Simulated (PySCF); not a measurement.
Gas-phase reaction: 6 Br2 + SiH4 + 3 Si = 4 SiHBr3

Computed with PySCF (xtb for GFN2) and rigid-rotor harmonic-oscillator thermochemistry at 1 bar. The comparison is the NASA 1993 polynomial table, which mixes measured and estimated data. † marks an energy on the PBE0/def2-TZVP geometry and frequencies; other levels use their own. CCSD(T) freezes the core. Open shells (unrestricted): Si (multiplicity 3, electronic degeneracy 9); the rest are closed-shell singlets. GFN2 has no spin-polarisation term. Spin-orbit splitting is ignored; it lowers the true energy and changes the entropy of Si. Br: all electrons, no relativistic terms. CCSD(T) isn't extrapolated to the basis-set limit; its ΔH°(298 K) is -2637.4 kJ in def2-SVP and -2763.2 kJ in def2-TZVPP. The harmonic model lacks anharmonicity and excited electronic states, which grow with temperature; levels with a mode under 35 cm⁻¹ are left out. Soft modes under 120 cm⁻¹ make the harmonic entropy rough for SiHBr3. The table's entry may be an old estimate for SiHBr3 (not checked at source).

| level | ΔH°(298 K), kJ | minus table | ΔG°(800 K), kJ |
|---|---|---|---|
| table | -2781.5 | - | -2153.7 |
| CCSD(T)/def2-SVP† | -2637.4 | 144.1 | -2017.6 |
| GFN2-xTB | -2470.7 | 310.8 | -1864.1 |
| HF/def2-TZVP† | -2502.6 | 278.9 | -1882.9 |
| M06-2X/def2-TZVP† | -2829.8 | -48.3 | -2210.1 |
| PBE0/def2-SVP† | -2767.7 | 13.8 | -2147.9 |
| r2SCAN/def2-TZVP† | -2859.8 | -78.3 | -2240.1 |
| ωB97M-V/def2-TZVP† | -2832.4 | -50.9 | -2212.7 |
| ωB97X-V/def2-TZVP† | -2857.2 | -75.7 | -2237.4 |
